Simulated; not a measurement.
A self-consistent single point of CrMoO3 (R3, 5 atoms in the cell) with the unnamed code

Method: PBEsol, default PAW files made with PBE (plane waves; the unnamed code).

The input file:

Input for the unnamed code:
```yaml
# CrMoO3
crystal:
  lattice:
    - [2.568795, 1.483094, 2.639083]
    - [-2.568795, 1.483094, 2.639083]
    - [0.000000, -2.966189, 2.639083]
  atoms:
    - { symbol: Cr, position_ang: [0.000000, -0.000001, 6.336966], spin: 3.0 }
    - { symbol: Mo, position_ang: [-0.000000, -0.000000, 1.520270], spin: 2.0 }
    - { symbol: O, position_ang: [1.042751, -1.344618, 5.298144] }
    - { symbol: O, position_ang: [0.643098, 1.575357, 5.298144] }
    - { symbol: O, position_ang: [-1.685849, -0.230740, 5.298144] }
kpoints:
  mp_grid: { grid: [6, 6, 6] }
hamiltonian:
  xc: pbesol
  pseudopotentials: { kind: paw }
magnetization:
  spin_polarized: true
scf:
  occupations: { method: gaussian, width: 0.272 }
output:
  forces: true
  eigenvalues: true
  stress: true
```

The program printed (abridged):

```
WARN basis.ecutwfc = 420 eV, the default
WARN dft: RAYON_NUM_THREADS=1 ignored (pool sized by the plan → 1); use --threads N
Pseudopotentials: kind: paw
Pseudopotential: Cr, paw, valence charge 14
Pseudopotential: Mo, paw, valence charge 14
Pseudopotential: O, paw, valence charge 6
Crystal: 5 atoms, lattice volume = 60.326 Å³
Basis set: ecut = 420 eV, 1185 PW (Γ), exchange–correlation on 54×54×54 points (8 copies of the dense FFT grid, shifted against one another)
Bands: 31, of which v1, the nominal top of the filled ones, is band 23 counted from 1 (22 counted from 0)
Symmetry: 3 space group operations
Space group: R3 (ITA 146), of the structure as read, at distance tolerance 3.9e-5 Å
Magnetic group: BNS 146.10 (UNI 1240), of the structure as read, at distance tolerance 3.9e-5 Å
k-points: 40 of 216 (time reversal used)
PAW frozen core: Cr, regenerated for the run's functional, and the local potential with it
PAW frozen core: Mo, regenerated for the run's functional, and the local potential with it
PAW frozen core: O, regenerated for the run's functional, and the local potential with it
Initial density: superposition of atomic densities (chi_scale 0.1, normalization cell, long waves kept (reshape's long-wave potential 0.01 eV rms))
Starting moments: Σ|m| = 5 μB on 2 of 5 sites
Initial wavefunctions: pseudopotential atomic-orbital guess
Eigensolver: davidson
Functional: x = pbesol(κ = 0.804, μ = 0.12345679012345678), c = pbesol(β = 0.046)
SCF iter   1: F=—  HF=-9928.093509 eV  |F-HF|=—  |Δ(HF+E_count)|=         —  Δρ=8.38e-2 (↑8.38e-2 ↓2.67e-2)  dr2=6.04e0  dr2_m=1.23e0  M=3.727 μB ∫|m|=3.858 μB  β_m=0.30  ethr=3.10e-3  ⟨swp⟩=5.1  Hψ=8839  notcnv=0
Mixer restart at iter 1: flushing history
all-band conjugate gradients solve this SCF's bands
preconditioner: auto → Kerker (q_TF=auto, 2.608 Å⁻¹)
spin=Collinear: Kerker preconditioning applied to the charge; magnetization (m = ρ↑ − ρ↓) channel mixes plain (no charge-response kernel on spin).
SCF iter   2: F=—  HF=-9928.002409 eV  |F-HF|=—  |Δ(HF+E_count)|=   9.11e-2  Δρ=4.68e-2 (↑4.68e-2 ↓2.31e-2)  dr2=2.14e0  dr2_m=4.45e-1  M=3.342 μB ∫|m|=3.506 μB  β_m=0.46  ethr=3.10e-3  ⟨swp⟩=2.0  Hψ=3917  notcnv=0  defer=49
   [... lines left out ...]
SCF iter  12: F=—  HF=-9927.977980 eV  |F-HF|=—  |Δ(HF+E_count)|=   4.24e-6  Δρ=6.64e-5 (↑6.64e-5 ↓4.28e-5)  dr2=5.70e-6  dr2_m=8.96e-7  M=0.801 μB ∫|m|=4.614 μB  β_m=0.98  ethr=2.37e-7  ⟨swp⟩=2.4  Hψ=4204  notcnv=0  defer=47
SCF iter  13: F=—  HF=-9927.977983 eV  |F-HF|=—  |Δ(HF+E_count)|=   2.54e-6  Δρ=5.04e-5 (↑5.04e-5 ↓2.56e-5)  dr2=2.70e-6  dr2_m=4.24e-7  M=0.801 μB ∫|m|=4.614 μB  β_m=0.98  ethr=1.24e-8  ⟨swp⟩=2.0  Hψ=3403  notcnv=0  defer=47
SCF iter  14: F=—  HF=-9927.977983 eV  |F-HF|=—  |Δ(HF+E_count)|=   5.63e-9  Δρ=2.02e-6 (↑1.70e-6 ↓2.02e-6)  dr2=1.22e-8  dr2_m=1.11e-10  M=0.801 μB ∫|m|=4.614 μB  β_m=0.99  ethr=5.87e-9  ⟨swp⟩=2.4  Hψ=3880  notcnv=0  defer=47
SCF iter  15: F=-9927.977983 eV  HF=-9927.977983 eV  |F-HF|=2.00e-9  |Δ(HF+E_count)|=   5.74e-9  Δρ=1.63e-6 (↑1.63e-6 ↓6.26e-7)  dr2=3.10e-9  dr2_m=2.21e-10  M=0.801 μB ∫|m|=4.614 μB  ethr=2.65e-11  ⟨swp⟩=6.1  Hψ=8224  notcnv=0
SCF 1 converged in 15 iterations: F = -9927.977983 eV  dr2 = 3.10e-9
WARN: the starting moments were not kept: 1 of 2 ended reversed and 1 kept their direction, counting a site from 0.1 μB …
SCF converged after 15 iterations
Magnetization: 0.8012 μB (23.4006 up, 22.5994 down)
Absolute magnetization: 4.6223 μB (∫|ρ↑−ρ↓|, with the PAW one-centre terms)
Spin contamination: 1.6531 ħ² per cell (⟨S²⟩ above its minimum at these occupations)
Per-site moments (μB) at R_I (Å): [(2.2036736915158674, 0.8223638033956402), (-1.1211808874730396, 0.8846045274289309), (-0.03425700179018591, 0.8223638033956404), (-0.034257001790186016, 0.8223638033956402), (-0.03425700179018565, 0.8223638033956403)]
Free energy (F): -9927.977983 eV
Harris-Foulkes:  -9927.977983 eV  (|F-HF|=2.00e-9)
Internal energy: -9927.844203 eV  (E = F + TS)
E sigma→0 (E₀):  -9927.911093 eV
Entropy (-TS):   -0.133780 eV (-26.756 meV/atom)
Fermi energy:    11.762434 eV
--- Per-component energies (eV) ---
  E_band       = -420.139652
  E_kinetic    = 1290.312052
  E_local      = -3771.588149  (includes V_loc(G=0)·N_el)
  E_nonlocal   = 371.905665
  E_hartree    = 1427.107615
  E_xc         = -531.999535
  E_vxc        = -676.500361  (∫ρ·V_xc dr)
  E_paw        = -4766.886382  (= ΣΔE_a)
  E_vpaw       = -488.489558  (= ΣTr[D̂ρ^β])
  E_aug_tail   = 0.007608  (compensation charges beyond the density's cutoff)
  E_ewald      = -3947.178239
  E_core_change = 0.475163  (= ΣΔE_core)
  E_smearing   = -0.133780  (= −TS)
  E_closure    = -0.000000  (closes the sum)
   [... lines left out ...]
--- Stress (GPa, compression-positive) ---
      -25.648496      -0.000002      -0.000000
        0.000002     -25.648496      -0.000000
        0.000000      -0.000000     -23.001637
  P = ⅓ Tr σ = -24.7662 GPa (-247.662 kbar)
  The stress holds the Pulay correction. Without it, at fixed plane waves, as pw.x and ABINIT print it: P = -25.4288 GPa
--- Band table (eV; the first three rows and the last of 80) ---
  k-point 0 ↑: bands = ["-61.4379", "-49.7981", "-32.9290", "-32.8761", "-32.8761", "-23.9882", "-23.7267", "-23.7267", "-8.2890", "-6.9689", "-6.9689", "5.1017", "5.1017", "5.7853", "5.7853", "5.7999", "7.4312", "7.4312", "7.6369", "8.0470", [...]
  k-point 1 ↑: bands = ["-61.4378", "-49.7978", "-32.9297", "-32.8770", "-32.8759", "-23.9928", "-23.7338", "-23.7248", "-8.1826", "-7.0322", "-6.9406", "5.0524", "5.1253", "5.5398", "5.8152", "6.1326", "7.1721", "7.4614", "7.5862", "8.0574", [...]
  k-point 2 ↑: bands = ["-61.4377", "-49.7973", "-32.9313", "-32.8786", "-32.8758", "-24.0026", "-23.7451", "-23.7231", "-7.9230", "-7.1632", "-6.9270", "4.9774", "5.2406", "5.4700", "5.8337", "6.3081", "6.8449", "7.1424", "7.7091", "8.0909", [...]
  k-point 39 ↓: bands = ["-58.7116", "-50.8739", "-30.3691", "-30.1602", "-30.1602", "-25.0920", "-24.9843", "-24.9843", "-7.1912", "-7.1202", "-7.1202", "3.9566", "5.1336", "5.4851", "5.4851", "6.6989", "6.6989", "7.1720", "8.0610", "8.0610", [...]
```

The run converged in 15 iterations.

The starting cell comes from a database of computed structures (which also holds hypothetical and non-ambient phases and stackings), without a prior relaxation at this level. The magnetic order is the one reached from the typed start; others were not searched systematically. The program warned that a starting moment was not kept. With a pressure of about -25 GPa the cell is away from its equilibrium volume at this level. Forces in this geometry exceed 1 eV/Å. The unnamed code's pressure includes its estimate of the finite-basis (Pulay) stress. Without the estimate this run gives -25.43 GPa.
